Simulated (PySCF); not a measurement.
Gas-phase reaction: 2 NaBr + 2 H = Na₂ + 2 HBr

Computed with PySCF and rigid-rotor harmonic-oscillator thermochemistry at 1 bar. 'Table' is the NASA 1993 thermochemical table (part measured, part estimated). After a fit of one offset per element over all species, the range-separated, M06-2X, PBE0/def2-QZVP and CCSD(T)/def2-TZVPP enthalpies, where run, lie to one side of the table for Na₂ (-22 kJ/mol): a fault of the table's entry, another state or a shared error of the levels is possible; this was not checked at source. † marks an energy on the PBE0/def2-TZVP geometry and frequencies; other levels use their own. MP2 freezes the core. 6-31G* has spherical d functions here. Open shells (unrestricted): H (multiplicity 2); the rest are closed-shell singlets. For Na the outer core is correlated in a valence basis, which is rough. Br: all electrons, no relativistic terms. MP2 isn't extrapolated to the basis-set limit; its ΔH°(298 K) is -45.5 kJ in def2-SVP and -59.4 kJ in def2-TZVPP. The harmonic model lacks anharmonicity and excited electronic states, which grow with temperature; levels with a mode under 35 cm⁻¹ are left out. The table's entry may be an old estimate for NaBr, Na₂ (not checked at source).

```json
[
 {"level": "table", "ΔH°(298 K), kJ": "-79.0", "minus table": "-", "ΔG°(800 K), kJ": "-6.2"},
 {"level": "BLYP/def2-TZVP†", "ΔH°(298 K), kJ": "-117.2", "minus table": "-38.2", "ΔG°(800 K), kJ": "-44.0"},
 {"level": "HF/6-31G*", "ΔH°(298 K), kJ": "53.9", "minus table": "132.9", "ΔG°(800 K), kJ": "127.4"},
 {"level": "HF/def2-TZVP†", "ΔH°(298 K), kJ": "28.4", "minus table": "107.4", "ΔG°(800 K), kJ": "101.6"},
 {"level": "MP2/def2-SVP†", "ΔH°(298 K), kJ": "-45.5", "minus table": "33.5", "ΔG°(800 K), kJ": "27.7"},
 {"level": "PBE/def2-TZVP†", "ΔH°(298 K), kJ": "-109.0", "minus table": "-30.0", "ΔG°(800 K), kJ": "-35.8"},
 {"level": "PBE0/def2-QZVP†", "ΔH°(298 K), kJ": "-91.8", "minus table": "-12.8", "ΔG°(800 K), kJ": "-18.6"},
 {"level": "r2SCAN/def2-TZVP†", "ΔH°(298 K), kJ": "-63.1", "minus table": "15.9", "ΔG°(800 K), kJ": "10.1"},
 {"level": "ωB97M-V/def2-TZVP†", "ΔH°(298 K), kJ": "-80.3", "minus table": "-1.3", "ΔG°(800 K), kJ": "-7.2"}
]
```
